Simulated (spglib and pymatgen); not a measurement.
**SbSI in Pna2₁**

Space group Pna2₁ (No. 33); a = 9.1506 Å, b = 10.7029 Å, c = 4.1432 Å, α = β = γ = 90.00°

```
atom  site  symmetry       x       y       z
----  ----  --------  ------  ------  ------
Sb      4a         1  0.1044  0.1222  0.2810
S       4a         1  0.3500  0.4598  0.2673
I       4a         1  0.0098  0.6822  0.2610
```

Question: List all atoms of the conventional cell.

Answer: 12 atoms, in fractional coordinates:

```csv
atom,x,y,z
Sb,0.1044,0.1222,0.2810
Sb,0.3956,0.6222,0.7810
Sb,0.6044,0.3778,0.2810
Sb,0.8956,0.8778,0.7810
S,0.1500,0.9598,0.7673
S,0.3500,0.4598,0.2673
S,0.6500,0.5402,0.7673
S,0.8500,0.0402,0.2673
I,0.0098,0.6822,0.2610
I,0.4902,0.1822,0.7610
I,0.5098,0.8178,0.2610
I,0.9902,0.3178,0.7610
```

Coordinates from mp-1095595 of the Materials Project (computed, not measured). By spglib and pymatgen, symprec 0.01 Å.
